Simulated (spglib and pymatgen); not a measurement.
# LiPr$_{2}$C$_{2}$N$_{4}$F$_{3}$ structure problem

An unreduced description of a crystal follows.

```yaml
crystal:
  lattice:
    - [5.85120, 3.31946, 0.00000]
    - [3.69381, 6.63891, -7.76539]
    - [-3.69381, 0.00000, 7.76539]
  atoms:
    - { symbol: C, position: [0.31195, 0.66772, 0.72073] }
    - { symbol: C, position: [0.21483, 0.71628, 0.36207] }
    - { symbol: C, position: [0.31195, 0.16712, 0.72013] }
    - { symbol: C, position: [0.21483, 0.21568, 0.36147] }
    - { symbol: F, position: [0.26339, 0.54440, 0.89380] }
    - { symbol: F, position: [0.89023, 0.25062, 0.98407] }
    - { symbol: F, position: [0.89023, 0.00594, 0.23939] }
    - { symbol: F, position: [0.63655, 0.63278, 0.09813] }
    - { symbol: F, position: [0.63655, 0.87746, 0.84281] }
    - { symbol: F, position: [0.26339, 0.33900, 0.18840] }
    - { symbol: Li, position: [0.26339, 0.84862, 0.19802] }
    - { symbol: Li, position: [0.26339, 0.03478, 0.88418] }
    - { symbol: N, position: [0.09041, 0.82600, 0.79290] }
    - { symbol: N, position: [0.53771, 0.10263, 0.73936] }
    - { symbol: N, position: [0.43637, 0.65302, 0.38492] }
    - { symbol: N, position: [0.98907, 0.37695, 0.43902] }
    - { symbol: N, position: [0.09041, 0.23038, 0.69728] }
    - { symbol: N, position: [0.53771, 0.50645, 0.64318] }
    - { symbol: N, position: [0.43637, 0.05740, 0.28930] }
    - { symbol: N, position: [0.98907, 0.78077, 0.34284] }
    - { symbol: Pr, position: [0.69015, 0.23232, 0.66386] }
    - { symbol: Pr, position: [0.83663, 0.65908, 0.92634] }
    - { symbol: Pr, position: [0.69015, 0.22432, 0.15586] }
    - { symbol: Pr, position: [0.83663, 0.65108, 0.41834] }
```

Task: Reduce this cell to its standard setting and name the space group.

Result: Monoclinic, point group 2/m, Pearson symbol mS48; the primitive cell holds 24 atoms. Sites, in one of the equivalent choices of origin:

Space group C2/c (No. 15); a = 11.7024 Å, b = 6.6389 Å, c = 8.5992 Å, α = γ = 90.00°, β = 115.44°

```json
[
 {"atom": "Li", "site": "4e", "symmetry": "2", "x": "0.0000", "y": "0.0931", "z": "0.2500"},
 {"atom": "Pr", "site": "8f", "symmetry": "1", "x": "0.2866", "y": "0.0040", "z": "0.6679"},
 {"atom": "C", "site": "8f", "symmetry": "1", "x": "0.4757", "y": "0.2503", "z": "0.0464"},
 {"atom": "N", "site": "8f", "symmetry": "1", "x": "0.1372", "y": "0.2981", "z": "0.0373"},
 {"atom": "N", "site": "8f", "symmetry": "1", "x": "0.0865", "y": "0.2022", "z": "0.6325"},
 {"atom": "F", "site": "4e", "symmetry": "2", "x": "0.0000", "y": "0.3973", "z": "0.2500"},
 {"atom": "F", "site": "8f", "symmetry": "1", "x": "0.1866", "y": "0.1223", "z": "0.3659"}
]
```

Coordinates from mp-561257 of the Materials Project (computed, not measured). Worked out with spglib and pymatgen to 0.01 Å.
